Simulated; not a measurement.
# Habitual settings against a tight run: SiRu (P1, 8 atoms in the cell)

Self-consistent single point.

```yaml
crystal:
  lattice:
    - [4.70860, 0.00000, 0.00000]
    - [0.00000, 4.70860, 0.00000]
    - [0.00000, 0.00000, 4.70860]
  atoms:
    - { symbol: Si, position: [0.16659, 0.33618, 0.66326] }
    - { symbol: Si, position: [0.34050, 0.66206, 0.16054] }
    - { symbol: Si, position: [0.66528, 0.15670, 0.34077] }
    - { symbol: Si, position: [0.83789, 0.84628, 0.83592] }
    - { symbol: Ru, position: [0.87063, 0.62849, 0.37456] }
    - { symbol: Ru, position: [0.62712, 0.36737, 0.86677] }
    - { symbol: Ru, position: [0.36476, 0.87086, 0.63469] }
    - { symbol: Ru, position: [0.12723, 0.13205, 0.12349] }
```

Computed with PBEsol, default PAW files made with PBE (plane waves).

Base settings: basis.ecutwfc = 30.9 Ry; kpoints.mp_grid.grid = 5 5 5; hamiltonian.xc = pbesol; hamiltonian.pseudopotentials = {kind: paw} (the program's default PAW files); scf.occupations.method = fermi_dirac; scf.occupations.width = 0.0037 Ry.

Tight run (finer mesh or higher cutoff; not a proven limit): basis.ecutwfc: 30.9 Ry → 43.4 Ry; kpoints.mp_grid.grid: 5 5 5 → 7 7 7; scf.convergence.dr2_threshold: default (1e-07 eV) → 1e-09 eV. It gave pressure -2.48 GPa; largest force (vector length) 0.892 eV/Å.

Quick runs, as changes from the base:
- A: the base itself
- B: basis.ecutwfc: 30.9 Ry → 21.7 Ry; kpoints.mp_grid.grid: 5 5 5 → 4 4 4; hamiltonian.xc: pbesol → lda; scf.occupations.method: fermi_dirac → methfessel_paxton; scf.occupations.width: 0.0037 Ry → 0.0147 Ry [LDA (PW92)]
- C: basis.ecutwfc: 30.9 Ry → 24.6 Ry; kpoints.mp_grid.grid: 5 5 5 → 6 6 6; scf.occupations.method: fermi_dirac → gaussian; scf.occupations.width: 0.0037 Ry → 0.0367 Ry; scf.convergence.dr2_threshold: default (1e-07 eV) → 0.0001 eV
- D: basis.ecutwfc: 30.9 Ry → 24.6 Ry; kpoints.mp_grid.grid: 5 5 5 → 2 2 2; hamiltonian.xc: pbesol → lda; kpoints.mp_grid.shift: default → 0.5 0.5 0.5 [LDA (PW92)]
- E: basis.ecutwfc: 30.9 Ry → 15.4 Ry; kpoints.mp_grid.grid: 5 5 5 → 4 4 4; kpoints.mp_grid.shift: default → 0.5 0.5 0.5

Energies are extrapolated to zero smearing width, which holds to low order in the width alone.

Dashes: energy of B, D, another energy zero.

† marks runs with another functional, U, potentials or spin treatment: their distance from the tight run is not a convergence error alone.

The count of work is k-points × plane waves × bands × iterations; it is no time. 

Pressures in the table are the program's without its Pulay estimate, at a fixed set of plane waves; the tight run's value above holds the estimate.

The starting cell comes from a database of computed structures (which also holds hypothetical and non-ambient phases and stackings), without a prior relaxation at this level. Its atoms were displaced at random from the sites of space group no. 198. Spin polarisation is off.

```
run  energy less tight (meV/atom)  pressure less tight (GPa)  largest miss in a force vector (eV/Å)  count of work / tight
---  ----------------------------  -------------------------  -------------------------------------  ---------------------
A                             1.1                      -0.02                                  0.003                   0.18
B†                              –                     -18.07                                  0.147                  0.064
C                            24.8                      -2.01                                  0.120                   0.24
D†                              –                      -7.63                                  0.181                 0.0083
E                          3339.7                    -197.38                                  0.473                  0.040
```

Among the runs at the tight run's level, the energy misses run from 1.1 to 3339.7 meV/atom.

Left out of this page: 1 run of the series outside the window shown, repeating another row's setting, or not comparable.

Keys are those of the program.
